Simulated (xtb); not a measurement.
xtb input (GFN1-xTB):

```bash
xtb mol.xyz --gfn 1 --sp --chrg 0 --uhf 0
```
mol.xyz:
```
8

Si     0.21200961    -0.21047600    -0.80242930
Br    -0.34404896     0.34156021     1.30218135
O      0.93396683     1.05655018    -1.51651770
O     -1.13003906    -0.60899833    -1.62497724
O      1.23063898    -1.47463484    -0.77420802
H      0.48314151     1.90490365    -1.51695326
H     -1.71200626    -1.28125784    -1.26120726
H      2.02590970    -1.41492518    -0.23855282
```

Output:

```
           -------------------------------------------------
          |                Calculation Setup                |
           -------------------------------------------------

           -------------------------------------------------
          |                 G F N 1 - x T B                 |
           -------------------------------------------------

        Reference                      10.1021/acs.jctc.7b00118
      * Hamiltonian:
        H0-scaling (s, p, d)           1.850000    2.250000    2.000000
        zeta-weighting                 0.000000
      * Dispersion:
        s8                             2.400000
        a1                             0.630000
        a2                             5.000000
        s9                             0.000000
      * Repulsion:
        kExp                           1.500000
        rExp                           1.000000
      * Coulomb:
        alpha                          2.000000
        third order                    atomic
        anisotropic                    false
      * Halogen bond correction:
        rad-scale                      1.300000
        damping                        0.440000

          ...................................................
          :                      SETUP                      :
          :.................................................:
          :  # basis functions                  38          :
          :  # atomic orbitals                  36          :
          :  # shells                           18          :
          :  # electrons                        32          :
          :  # halogen bonds                     3          :
          :  max. iterations                   250          :
          :  Hamiltonian                  GFN1-xTB          :
          :  restarted?                      false          :
          :  GBSA solvation                  false          :
          :  PC potential                    false          :
          :  electronic temp.          300.0000000     K    :
          :  accuracy                    1.0000000          :
          :  -> integral cutoff          0.2500000E+02      :
          :  -> integral neglect         0.1000000E-07      :
          :  -> SCF convergence          0.1000000E-05 Eh   :
          :  -> wf. convergence          0.2000000E-04 e    :
          :  Broyden damping             0.4000000          :
          :  net charge                          0          :
          :  unpaired electrons                  0          :
          ...................................................

 iter      E             dE          RMSdq      gap      omega  full diag
   1    -21.8207140 -0.218207E+02  0.772E+00    7.32       0.0  T
   2    -21.8272534 -0.653936E-02  0.447E+00    7.43       1.0  T
   3    -21.8024769  0.247765E-01  0.132E+00    6.84       1.0  T
   4    -21.8304835 -0.280067E-01  0.245E-01    7.21       1.0  T
   5    -21.8306125 -0.128964E-03  0.433E-02    7.24       1.0  T
   6    -21.8306282 -0.157238E-04  0.112E-02    7.24       3.2  T
   7    -21.8306280  0.243884E-06  0.511E-03    7.24       6.9  T
   8    -21.8306285 -0.524081E-06  0.357E-04    7.24      99.0  T
   9    -21.8306285 -0.199490E-08  0.132E-04    7.24     267.1  T
  10    -21.8306285 -0.269260E-09  0.570E-08    7.24  100000.0  T

   *** convergence criteria satisfied after 10 iterations ***

         #    Occupation            Energy/Eh            Energy/eV
      -------------------------------------------------------------
         1        2.0000           -0.7505424             -20.4233
       ...           ...                  ...                  ...
        10        2.0000           -0.5237957             -14.2532
        11        2.0000           -0.5166880             -14.0598
        12        2.0000           -0.5166880             -14.0598
        13        2.0000           -0.5085307             -13.8378
        14        2.0000           -0.4455308             -12.1235
        15        2.0000           -0.4185342             -11.3889
        16        2.0000           -0.4185342             -11.3889 (HOMO)
        17                         -0.1523852              -4.1466 (LUMO)
        18                         -0.1220738              -3.3218
        19                         -0.1220738              -3.3218
        20                         -0.1053317              -2.8662
        21                         -0.0784445              -2.1346
       ...                                ...                  ...
        36                          1.3905198              37.8380
      -------------------------------------------------------------
                  HL-Gap            0.2661490 Eh            7.2423 eV
             Fermi-level           -0.2854597 Eh           -7.7678 eV

 SCC (total)                   0 d,  0 h,  0 min,  0.014 sec
 SCC setup                      ...        0 min,  0.000 sec (  1.261%)
 Dispersion                     ...        0 min,  0.000 sec (  0.479%)
 classical contributions        ...        0 min,  0.000 sec (  0.249%)
 integral evaluation            ...        0 min,  0.004 sec ( 28.121%)
 iterations                     ...        0 min,  0.004 sec ( 27.015%)
 molecular gradient             ...        0 min,  0.006 sec ( 40.758%)
 printout                       ...        0 min,  0.000 sec (  1.930%)

         :::::::::::::::::::::::::::::::::::::::::::::::::::::
         ::                     SUMMARY                     ::
         :::::::::::::::::::::::::::::::::::::::::::::::::::::
         :: total energy             -21.711243150334 Eh    ::
         :: gradient norm              0.035961073623 Eh/a0 ::
         :: HOMO-LUMO gap              7.242283836525 eV    ::
         ::.................................................::
         :: SCC energy               -21.830628501253 Eh    ::
         :: -> electrostatic           0.113818404634 Eh    ::
         :: repulsion energy           0.122126122587 Eh    ::
         :: dispersion energy         -0.002740771380 Eh    ::
         :: halogen bond corr.        -0.000000000289 Eh    ::
         :: add. restraining           0.000000000000 Eh    ::
         :: total charge              -0.000000000000 e     ::
         :::::::::::::::::::::::::::::::::::::::::::::::::::::

           -------------------------------------------------
          |                Property Printout                |
           -------------------------------------------------

    * Orbital Energies and Occupations

         #    Occupation            Energy/Eh            Energy/eV
      -------------------------------------------------------------
         1        2.0000           -0.7505424             -20.4233
       ...           ...                  ...                  ...
         4        2.0000           -0.6803751             -18.5140
         5        2.0000           -0.6220098             -16.9257
         6        2.0000           -0.5949375             -16.1891
         7        2.0000           -0.5949375             -16.1891
         8        2.0000           -0.5466178             -14.8742
         9        2.0000           -0.5237957             -14.2532
        10        2.0000           -0.5237957             -14.2532
        11        2.0000           -0.5166880             -14.0598
        12        2.0000           -0.5166880             -14.0598
        13        2.0000           -0.5085307             -13.8378
        14        2.0000           -0.4455308             -12.1235
        15        2.0000           -0.4185342             -11.3889
        16        2.0000           -0.4185342             -11.3889 (HOMO)
        17                         -0.1523852              -4.1466 (LUMO)
Note: The following floating-point exceptions are signalling: IEEE_DENORMAL
normal termination of xtb
        18                         -0.1220738              -3.3218
        19                         -0.1220738              -3.3218
        20                         -0.1053317              -2.8662
        21                         -0.0784445              -2.1346
        22                         -0.0784445              -2.1346
        23                         -0.0592716              -1.6129
        24                         -0.0592716              -1.6129
        25                          0.0425434               1.1577
        26                          0.1128945               3.0720
        27                          0.1128945               3.0720
       ...                                ...                  ...
        36                          1.3905198              37.8380
      -------------------------------------------------------------
                  HL-Gap            0.2661490 Eh            7.2423 eV
             Fermi-level           -0.2854597 Eh           -7.7678 eV

  Mulliken/CM5 charges         n(s)   n(p)   n(d)
     1Si    0.58308  0.49644   0.819  1.337  1.261
     2Br   -0.12572 -0.06598   1.917  5.232 -0.023
     3O    -0.50814 -0.67977   1.647  4.861  0.000
     4O    -0.50814 -0.67977   1.647  4.861  0.000
     5O    -0.50814 -0.67977   1.647  4.861  0.000
     6H     0.35569  0.53628   0.644  0.000  0.000
     7H     0.35569  0.53628   0.644  0.000  0.000
     8H     0.35569  0.53628   0.644  0.000  0.000

Wiberg/Mayer (AO) data.
largest (>0.10) Wiberg bond orders for each atom

 ---------------------------------------------------------------------------
     #   Z sym  total        # sym  WBO       # sym  WBO       # sym  WBO
 ---------------------------------------------------------------------------
     1  14 Si   5.224 --     4 O    1.320     5 O    1.320     3 O    1.320
                             2 Br   1.192
     2  35 Br   1.295 --     1 Si   1.192
     3   8 O    2.228 --     1 Si   1.320     6 H    0.842
     4   8 O    2.228 --     1 Si   1.320     7 H    0.842
     5   8 O    2.228 --     1 Si   1.320     8 H    0.842
     6   1 H    0.881 --     3 O    0.842
     7   1 H    0.881 --     4 O    0.842
     8   1 H    0.881 --     5 O    0.842
 ---------------------------------------------------------------------------

Topologies differ in total number of bonds
Writing topology from bond orders to xtbtopo.mol

 dipole moment from electron density (au)
     X       Y       Z
  -0.0893   0.0886   0.3380  total (Debye):    0.917

           -------------------------------------------------
          | TOTAL ENERGY              -21.711243150334 Eh   |
          | GRADIENT NORM               0.035961073623 Eh/α |
          | HOMO-LUMO GAP               7.242283836525 eV   |
           -------------------------------------------------

------------------------------------------------------------------------
------------------------------------------------------------------------
 total:
 SCF:
```
